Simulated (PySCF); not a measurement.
Gas-phase reaction: 5 SnH₂F₂ → 3 SnH₂ + 2 SnF₃ + 4 HF

Energies from PySCF, thermal terms from the rigid-rotor harmonic-oscillator model, ideal gas at 1 bar. † marks an energy on the PBE0/def2-TZVP geometry and frequencies. CCSD(T) freezes the core. Open shells (unrestricted): SnF₃ (multiplicity 2); the rest are closed-shell singlets. Sn: scalar-relativistic def2 core potential, no spin-orbit coupling. SnH₂F₂, SnH₂, SnF₃: computed as isolated molecules; such fragments, hydroxides, amides, oligomers or adducts are transient or little studied in the gas. CCSD(T) isn't extrapolated to the basis-set limit; its ΔH°(298 K) is 630.1 kJ in def2-SVP and 632.5 kJ in def2-TZVPP. The harmonic model lacks anharmonicity and excited electronic states, which grow with temperature; levels with a mode under 35 cm⁻¹ are left out.

| level | ΔE electronic, kJ | ΔH°(298 K), kJ | ΔS°(298 K), J/K | ΔG°(1000 K), kJ |
|---|---|---|---|---|
| BLYP/def2-TZVP† | 537 | 537 | 555 | -13 |
| CCSD(T)/def2-SVP† | 631 | 630 | 555 | 80 |
| HF/def2-TZVP† | 599 | 598 | 555 | 49 |
| M06-2X/def2-TZVP† | 689 | 688 | 555 | 138 |
| LDA/def2-TZVP† | 714 | 714 | 555 | 164 |
| ωB97M-V/def2-TZVP† | 663 | 662 | 555 | 112 |
| ωB97X-V/def2-TZVP† | 720 | 719 | 555 | 170 |
ΔH° is lowest at BLYP/def2-TZVP† and highest at ωB97X-V/def2-TZVP†. No reference value is set beside these.
